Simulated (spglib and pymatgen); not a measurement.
```cif
data_Cu4Ge4Tb2
_chemical_formula_sum 'Tb2 Cu4 Ge4'
_space_group_name_H-M_alt 'I4/mmm'
_space_group_IT_number 139
_space_group_name_Hall '-I 4 2'
_cell_length_a 4.03208
_cell_length_b 4.03208
_cell_length_c 10.25051
_cell_angle_alpha 90.000
_cell_angle_beta 90.000
_cell_angle_gamma 90.000
loop_
_atom_site_label
_atom_site_type_symbol
_atom_site_symmetry_multiplicity
_atom_site_Wyckoff_symbol
_atom_site_fract_x
_atom_site_fract_y
_atom_site_fract_z
_atom_site_occupancy
Tb1 Tb 2 a 0.00000 0.00000 0.00000 1
Cu1 Cu 4 d 0.00000 0.50000 0.25000 1
Ge1 Ge 4 e 0.00000 0.00000 0.38038 1
```

How many optical modes are there at Γ, of which symmetry, and which show in IR and Raman spectra?

Point group 4/mmm, 5 atoms in the primitive cell, 15 modes. Γ = A1g + B1g + 2Eg + 3A2u + 3Eu. Acoustic: A2u + Eu. IR active: 2A2u + 2Eu. Raman active: A1g + B1g + 2Eg. Silent: none. (Labels as in phonopy's character tables, standard setting.)

The structure is the DFT-relaxed one (GGA, GGA+U or r2SCAN) of Materials Project entry mp-4521. By spglib and pymatgen, symprec 0.01 Å.
